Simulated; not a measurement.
# Convergence study of zone-centre phonons against the mesh for MgCd (P4/mmm, 2 atoms in the cell)

```yaml
crystal:
  lattice:
    - [3.32423, 0.00000, 0.00000]
    - [0.00000, 3.32423, 0.00000]
    - [0.00000, 0.00000, 3.84705]
  atoms:
    - { symbol: Mg, position: [0.50000, 0.50000, 0.50000] }
    - { symbol: Cd, position: [0.00000, 0.00000, 0.00000] }
```

Computed with LDA (PW92), default PAW files made with PBE (plane waves).

Base settings: basis.ecutwfc = 420 eV; kpoints.mp_grid.grid = 10 10 9; hamiltonian.xc = lda; hamiltonian.pseudopotentials = {kind: paw} (the program's default PAW files); scf.occupations.method = fermi_dirac; scf.occupations.width = 0.1 eV.

In this ladder: phonons.method = dfpt.

Frequencies are those of the unrelaxed cell, without the LO-TO term of polar crystals.

Only quantities that move along the ladder and can be compared are tabulated.

Core times come from one kind of shared machine, to one figure; runs under 30 s give none.

The starting cell comes from a database of computed structures (which also holds hypothetical and non-ambient phases and stackings), without a prior relaxation at this level. Its lattice was rescaled by up to half a per cent. In the base run, with a pressure of about -4 GPa the cell is away from its equilibrium volume at this level.

| kpoints.mp_grid.grid | highest zone-centre frequency (cm⁻¹) | core time / last (rough) |
|---|---|---|
| 3 3 3 | 178.5 | – |
| 4 4 4 | 182.6 | – |
| 5 5 4 | 168.0 | – |
| 6 6 5 | 176.9 | – |
| 8 8 7 | 172.0 | 0.04 |
| 10 10 8 | 171.1 | 0.07 |
| 12 12 10 | 172.9 | 0.1 |
| 15 15 13 | 172.2 | 0.2 |
| 18 18 16 | 171.8 | 0.3 |
| 23 23 20 | 172.1 | 1 |

Coarsest kpoints.mp_grid.grid that holds the highest zone-centre frequency within 2 cm⁻¹ of the last step, with all finer ones: 8 8 7, at about 0.04 of the last step's time; the step before is off by 4.8 cm⁻¹.

Keys are those of the program.
